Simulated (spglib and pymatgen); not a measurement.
Simulated powder pattern, Cu Kα1, λ = 1.54056 Å (kinematic, ideal powder, no thermal factors, no anomalous dispersion; the 14 strongest lines at most, above 1 %, up to 2θ = 90°):

| 2θ (°) | I/Imax (%) |
|---|---|
| 22.79 | 26 |
| 23.10 | 11 |
| 27.66 | 10 |
| 29.00 | 30 |
| 29.61 | 70 |
| 30.61 | 55 |
| 30.95 | 100 |
| 33.79 | 13 |
| 35.89 | 31 |
| 37.39 | 20 |
| 48.73 | 22 |
| 49.46 | 19 |
| 54.59 | 19 |
| 54.63 | 17 |

### Question
To which candidate does the pattern belong?
(A) TlBr, Pm-3m (No. 221), a = b = c = 3.9999 Å, α = β = γ = 90.00°
(B) TlI, Cmcm (No. 63), a = 4.6755 Å, b = 13.0882 Å, c = 5.2437 Å, α = β = γ = 90.00°
(C) Tl5Te3, I4/mcm (No. 140), a = b = 9.0515 Å, c = 12.8568 Å, α = β = γ = 90.00°
(D) Tl2Te3, C2/c (No. 15), a = 13.4279 Å, b = 6.6444 Å, c = 8.1230 Å, α = γ = 90.00°, β = 106.30°

### Answer
D, Tl2Te3, C2/c (No. 15), a = 13.4279 Å, b = 6.6444 Å, c = 8.1230 Å, α = γ = 90.00°, β = 106.30°

Other candidates: TlI, DFT-relaxed, Materials Project mp-22858; TlBr, DFT-relaxed, Materials Project mp-22875; Tl5Te3, DFT-relaxed, Materials Project mp-174.

Coordinates from mp-29711 of the Materials Project (computed, not measured). Worked out with spglib and pymatgen to 0.01 Å.
